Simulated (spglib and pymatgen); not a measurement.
Space group C2/c (No. 15); a = 7.2100 Å, b = 11.2258 Å, c = 5.1669 Å, α = γ = 90.00°, β = 131.41°

```csv
atom,site,symmetry,x,y,z
Sm,4e,2,0.0000,0.1289,0.7500
Nb,4e,2,0.0000,0.3940,0.2500
O,8f,1,0.2557,0.0322,0.3009
O,8f,1,0.1562,0.2908,0.1606
```

Question: Do the factor-group analysis of the Γ-point phonons.

Answer: Point group 2/m, 12 atoms in the primitive cell, 36 modes. Γ = 8Ag + 10Bg + 8Au + 10Bu. Acoustic: Au + 2Bu. IR active: 7Au + 8Bu. Raman active: 8Ag + 10Bg. Silent: none. (Labels as in phonopy's character tables, standard setting.)

Coordinates from mp-14152 of the Materials Project (computed, not measured). Analysis: spglib and pymatgen, 0.01 Å.
